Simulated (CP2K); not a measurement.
Band structure of CdIn (P1, 2 atoms in the cell).

```yaml
crystal:
  lattice:
    - [3.14011, 0.00000, 0.00000]
    - [-1.57005, 2.71942, 0.00000]
    - [0.00000, 0.00000, 5.77185]
  atoms:
    - { symbol: Cd, position: [0.01603, 0.01812, 0.49114] }
    - { symbol: In, position: [0.65064, 0.31521, 0.00886] }
```

Method of the run: PBEsol, GPW, DZVP-MOLOPT-SR-GTH basis, GTH-PBE potentials (GTH_POTENTIALS) (CP2K).

Settings: CUTOFF = 500 Ry; REL_CUTOFF = 40 Ry; SMEAR/METHOD = FERMI_DIRAC; ELECTRONIC_TEMPERATURE = 580.23 K; KPOINTS/SCHEME = MONKHORST-PACK 8 8 4; GAMMA_CENTERED = T; XC_FUNCTIONAL = PBE:PBESOL; Cd/BASIS_SET = DZVP-MOLOPT-SR-GTH; Cd/POTENTIAL = GTH-PBE-q12; In/BASIS_SET = DZVP-MOLOPT-SR-GTH; In/POTENTIAL = GTH-PBE-q13; METHOD = GPW; EPS_DEFAULT = 1e-10; EXTRAPOLATION = USE_GUESS.

The starting cell comes from a database of computed structures (which also holds hypothetical and non-ambient phases and stackings), without a prior relaxation at this level. Its atoms were displaced at random from the sites of space group no. 187. Values carry the incompleteness of an atom-centred basis. The potentials were made for another functional than the one used.

Levels in eV from the Fermi level, bands 10 to 15:
```tsv
point	10	11	12	13	14	15
Γ	-8.45	-8.45	-4.13	-3.43	10.09	11.63
M	-8.15	-3.81	-3.29	0.75	1.35	1.92
K	-8.60	-2.35	-1.48	-1.05	3.05	3.06
A	-8.46	-8.45	-7.08	2.26	2.82	12.07
L	-8.15	-3.17	-2.78	-1.76	-0.68	6.42
H	-8.56	-1.77	-0.98	-0.38	0.30	0.59
```

Bands cross the Fermi level along this path, so the cell is metallic at this level.

Higher empty bands are left out: an atom-centred basis made for the valence describes them poorly.
